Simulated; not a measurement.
Unnamed-code run on FeSnF6 (R-3, 8 atoms in the cell): self-consistent single point.

Method: LDA (PW92), default PAW files made with PBE (plane waves; the unnamed code).

```
CELL_PARAMETERS angstrom
      2.74196     1.58307     4.65663
     -2.74196     1.58307     4.65663
      0.00000    -3.16614     4.65663
ATOMIC_POSITIONS crystal
  Fe 0.50000 0.50000 0.50000
  Sn 0.00000 0.00000 0.00000
  F  0.86289 0.23883 0.64987
  F  0.13711 0.76117 0.35013
  F  0.64987 0.86289 0.23883
  F  0.35013 0.13711 0.76117
  F  0.23883 0.64987 0.86289
  F  0.76117 0.35013 0.13711
```
Moments meant for the start (each program seeds them in its own way; μB, in the order of the atoms Fe Sn F F F F F F): 4.0 0.0 0.0 0.0 0.0 0.0 0.0 0.0.

Reference input (self-consistent single point, DFT, LDA (PW92), plane waves, default PAW files made with PBE): kpoints.mp_grid.grid = 5 5 5; hamiltonian.xc = lda; hamiltonian.pseudopotentials = {kind: paw} (the program's default PAW files); magnetization.spin_polarized = true; scf.occupations.method = cold; scf.occupations.width = 0.136 eV. This run's input differs from it in these lines:

Input for the unnamed code:
```diff
@@ -16,3 +16,3 @@
 kpoints:
-  mp_grid: { grid: [5, 5, 5] }
+  mp_grid: { grid: [6, 6, 6] }
 hamiltonian:
@@ -23,3 +23,3 @@
 scf:
-  occupations: { method: cold, width: 0.136 }
+  occupations: { method: cold, width: 0.1 }
 output:
```

Output, abridged:

```
SCF iter   1: F=—  HF=-15069.487321 eV  |F-HF|=—  |Δ(HF+E_count)|=         —  Δρ=1.68e-1 (↑8.38e-2 ↓1.68e-1)  dr2=7.34e1  dr2_m=2.34e0  M=3.605 μB ∫|m|=3.605 μB  β_m=0.30  ethr=3.10e-3  ⟨swp⟩=6.1  Hψ=15431  notcnv=0  defer=20
Mixer restart at iter 1: flushing history
all-band conjugate gradients solve this SCF's bands
preconditioner: auto → none
   [... lines left out ...]
SCF iter  16: F=—  HF=-15062.443252 eV  |F-HF|=—  |Δ(HF+E_count)|=   5.35e-6  S|Δr|=    0.00e0  Δρ=5.21e-5 (↑6.30e-6 ↓5.21e-5)  dr2=9.71e-7  dr2_m=7.67e-7  M=4.010 μB ∫|m|=4.047 μB  β_m=0.59  ethr=2.38e-8  ⟨swp⟩=2.0  Hψ=6240  notcnv=0  defer=260
SCF iter  17: F=-15062.443252 eV  HF=-15062.443252 eV  |F-HF|=3.56e-9  |Δ(HF+E_count)|=   1.20e-7  S|Δr|=    0.00e0  Δρ=6.17e-6 (↑2.37e-6 ↓6.17e-6)  dr2=1.03e-8  dr2_m=1.47e-8  M=4.010 μB ∫|m|=4.047 μB  ethr=1.39e-10  ⟨swp⟩=11.5  Hψ=19076  notcnv=0
SCF 1 converged in 17 iterations: F = -15062.443252 eV  dr2 = 1.03e-8
Stability not checked (fill_not_monotonic)
Magnetization: 4.0103 μB (38.0052 up, 33.9948 down)
Absolute magnetization: 4.0436 μB (∫|ρ↑−ρ↓|, with the PAW one-centre terms)
Spin contamination: 0.0333 ħ² per cell (⟨S²⟩ above its minimum at these occupations)
Per-site moments (μB) at R_I (Å): [(3.462707049787395, 0.8651540793902434), (-0.003086399050403819, 0.8262898212534515), (0.03796049821539584, 0.8262898212534515), (0.037960498215395565, 0.8262898212534519), (0.037960498215395475, [...]
Free energy (F): -15062.443252 eV
Internal energy: -15062.422502 eV  (E = F + TS)
   [... lines left out ...]
Fermi energy:    4.764666 eV
   [... lines left out ...]
  atom   8  F     -0.12787184    -0.42531013     0.13465796
--- Stress (GPa, compression-positive) ---
       -7.712876       0.000055       0.000000
       -0.000055      -7.712876      -0.000000
       -0.000000      -0.000000      -7.132777
  P = ⅓ Tr σ = -7.5195 GPa (-75.195 kbar)
  The stress holds the Pulay correction. Without it, at fixed plane waves, as pw.x and ABINIT print it: P = -8.4159 GPa
```

The run converged in 17 iterations. Against the reference run the free energy goes up by 1.2 meV/atom, the pressure hardly changes (-7.54 to -7.52 GPa), the largest force hardly changes (0.458 to 0.464 eV/Å) and the size of the net moment stays at 0.50 μB/atom.

The starting cell comes from a database of computed structures (which also holds hypothetical and non-ambient phases and stackings), without a prior relaxation at this level. With one magnetic atom in the cell only a parallel order is possible. With a pressure of about -8 GPa the cell is away from its equilibrium volume at this level. The unnamed code's pressure includes its estimate of the finite-basis (Pulay) stress. Without the estimate this run gives -8.42 GPa.

Cost on one core of a shared machine: roughly 30 s.
